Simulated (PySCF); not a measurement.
The group X on SiH2Cl-X is varied. Gas-phase values, no solvent. One relaxed conformer stands for each flexible species; it need not be the lowest. Strings in code marks are SMILES.

Calculation: PBE0-D4/def2-TZVP (PySCF). Excitations are Tamm–Dancoff values on a coarser integration grid. The basis has no diffuse functions, so Rydberg states are missing or too high.

```tsv
species	HOMO–LUMO gap (eV)	LUMO (eV)	S1 excitation (TDA) (eV)	S1–T1 gap (TDA) (eV)
X = hydroxy	9.06	–	7.62	0.38
X = boryl (`B[SiH2]Cl`)	5.58	-2.70	4.07	0.96
X = carbamoyl (`NC(=O)[SiH2]Cl` (O–C–Si–Cl torsion 180°))	6.83	-0.52	4.90	0.73
X = AlH2	5.24	-2.33	4.01	0.74
```
